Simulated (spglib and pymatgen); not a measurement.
# Ca4IrO6: a form to analyse

This cell was written in a non-standard basis with a shifted origin.

```
Ca4IrO6
1.0
    7.29494     2.96402    -4.88905
    0.64071    -8.04370     4.55991
   -5.72672    -9.15206     3.17251
Ca Ir O
8 2 12
Cartesian
  1.14620  -3.53154  -0.62722
 -3.29328 -14.73227   5.61089
  1.14221  -9.93788   0.84044
  3.33663  -0.73492  -1.90933
 -0.40168  -6.73947   0.62824
  0.24294  -8.37686   3.72054
 -1.74540 -11.52426   4.35539
  4.00557  -5.36185  -0.74582
  2.57389  -7.64987   0.04731
  5.43725  -3.07384  -1.53894
  1.82095  -1.17263  -0.09299
 -3.97208 -12.52046   4.95106
 -0.35154 -10.41369   2.58658
 -0.71992  -2.12974   0.88498
 -2.04445  -5.10725   1.53482
  1.75862  -7.93907   1.90415
  0.18304  -5.91700   3.21970
  1.82492  -5.74330   0.03261
 -0.10271 -13.15651   3.44885
  3.39653  -3.19470  -1.40854
  4.29948  -6.98196   0.92618
 -1.79561  -7.85007   2.39709
```

Question: Determine the space group and list the independent atoms.

Answer: Trigonal, point group -3m, Pearson symbol hR22; the primitive cell holds 22 atoms. Sites, in one of the equivalent choices of origin:

Space group R-3c, hexagonal axes (No. 167); a = b = 9.428 Å, c = 11.253 Å, α = β = 90.00°, γ = 120.00°

```csv
atom,site,symmetry,x,y,z
Ca,18e,.2,0.3603,0.3603,0.7500
Ca,6a,32,0.0000,0.0000,0.2500
Ir,6b,-3.,0.0000,0.0000,0.0000
O,36f,1,0.1923,0.0330,0.1043
```

The structure is the DFT-relaxed one (GGA, GGA+U or r2SCAN) of Materials Project entry mp-4100. (spglib and pymatgen; tolerance 0.01 Å.)
